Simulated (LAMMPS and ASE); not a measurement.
Interatomic potentials scored against PBE on 6 thermal frames of a melt or glass made from Ge (diamond structure), 64 atoms, from CHGNet MD at 1310 K and 0 GPa (started from the melt; by its diffusion the run was liquid).

Reference: DFT, PBE, plane waves, the unnamed code's soft norm-conserving pseudopotentials, run with the unnamed code at one k-point, whose own sampling error enters the misses (most for metals); rms force 0.74 eV/Å, static pressure 0.3 GPa, which carries the basis error of a finite cutoff. Potentials ran in LAMMPS and ASE. The frames were drawn by CHGNet 0.3.0, which favours it. The MPtrj networks were trained on PBE and PBE+U, and their training set holds relaxations of crystals, many of these compositions among them. Potentials trained on another functional, or fitted to measurement, also carry the gap between that and the reference.

- SevenNet-l3i5: SevenNet-l3i5, trained on MPtrj
- SNAP Ge_Zuo_JPCA2020.snap: classical MD, LAMMPS pair style snap, file Ge_Zuo_JPCA2020.snap
- fitted Lennard-Jones: Lennard-Jones 12-6 pair potential, with sigma and epsilon fitted to these very forces
- Ge.tersoff: classical MD, LAMMPS pair style tersoff, file Ge.tersoff
- SevenNet-0: SevenNet-0, trained on MPtrj
- CHGNet r2SCAN: CHGNet transfer-learned on r2SCAN data
- SiCGe.tersoff-Si(D)-Ge: classical MD, LAMMPS pair style tersoff, file SiCGe.tersoff (SiCGe.tersoff-Si(D)-Ge)
- SNAP Ge_Zuo_JPCA2020.quadratic.snap: classical MD, LAMMPS pair style snap, file Ge_Zuo_JPCA2020.quadratic.snap
- CHGNet 0.3.0: CHGNet 0.3.0, trained on MPtrj (PBE and PBE+U)

Which of these can stand in for the reference forces here, and which do worse than predicting no force at all?

Best of all: SevenNet-l3i5, 25 % of the rms force. Best of those that run as cheap classical or fitted potentials: fitted Lennard-Jones, 38 %. Within 20 %: none. Worse than zero force: Ge.tersoff, SiCGe.tersoff-Si(D)-Ge. All, as per cent of the rms force: SevenNet-l3i5 25, SevenNet-0 26, fitted Lennard-Jones 38, SNAP Ge_Zuo_JPCA2020.quadratic.snap 38, CHGNet 0.3.0 45, SNAP Ge_Zuo_JPCA2020.snap 56, CHGNet r2SCAN 81, SiCGe.tersoff-Si(D)-Ge 287, Ge.tersoff 361.

Caution: the potential Ge.tersoff is fitted to germanene, a single layer, and not to bulk or liquid Ge.
